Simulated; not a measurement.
C₄H₉O (SMILES [CH2]CCCO), doublet (typed; the unrestricted solution is spin-contaminated), geometry from GFN2-xTB, with bond 7-1 at 1.8 times its length; B3LYP/STO-3G.

The program was given this input:
Input for the program:
```yaml
crystal:
  periodic: [false, false, false]
  atoms:
    - {symbol: C, position_ang: [-1.91749365, 0.27136339, 0.91708147]}
    - {symbol: C, position_ang: [-1.45837552, -0.34725089, -0.33715822]}
    - {symbol: C, position_ang: [0.03461261, -0.70995344, -0.30269269]}
    - {symbol: C, position_ang: [0.89825729, 0.54601038, -0.18453808]}
    - {symbol: O, position_ang: [2.27585914, 0.26174884, -0.15196252]}
    - {symbol: H, position_ang: [-1.66797388, -0.17919386, 1.85853213]}
    - {symbol: H, position_ang: [-3.05983010, 1.82443332, 0.91441274]}
    - {symbol: H, position_ang: [-1.65607333, 0.31466792, -1.18250624]}
    - {symbol: H, position_ang: [-2.01028401, -1.28284437, -0.52008981]}
    - {symbol: H, position_ang: [0.22785252, -1.36203861, 0.55386404]}
    - {symbol: H, position_ang: [0.30964028, -1.25083941, -1.21009209]}
    - {symbol: H, position_ang: [0.59254673, 1.10966869, 0.71039595]}
    - {symbol: H, position_ang: [0.75451549, 1.18620867, -1.05814605]}
    - {symbol: H, position_ang: [2.45302376, -0.32481654, 0.59198857]}
basis:
  gaussian:
    orbitals: STO-3G
hamiltonian:
  xc: b3lyp
magnetization: {spin_polarized: true, initial_magnetization: 1}
scf: {lower_state_search: off}
```

### Question
Predict the main parts of the log of this run.

### Answer

```
Functional definition: B3LYP
these checks for a lower state are left out or cut short: stability, starts, cluster_reference, orbital_swaps, neighbouring_geometries, increment
486 factors; integrals over basis functions are off by at most 4.0e-5 eV
mean field evaluation 1: about -6253.9873 eV, gradient 1.1e1 eV
mean field evaluation 2: about -6254.1946 eV, gradient 1.1e1 eV
mean field evaluation 4: about -6254.8985 eV, gradient 1.6e0 eV
mean field evaluation 8: about -6254.9240 eV, gradient 4.5e-1 eV
mean field evaluation 16: about -6254.9513 eV, gradient 2.4e-4 eV
mean field -6254.95129385 eV, -229.8652202906 hartree, gradient 4.5e-6 eV, S^2 0.994092; 0 other end points of the search recorded, 0 dependent functions left out
reference -6254.95149840 eV, -229.8652278079 hartree; 21, 20 occupied and 13, 14 virtual orbitals, 486 factors
Total energy: -6254.95149840 eV, -229.8652278079 hartree
Checks for a lower state left out: stability, starts, cluster_reference, orbital_swaps, neighbouring_geometries, increment
```
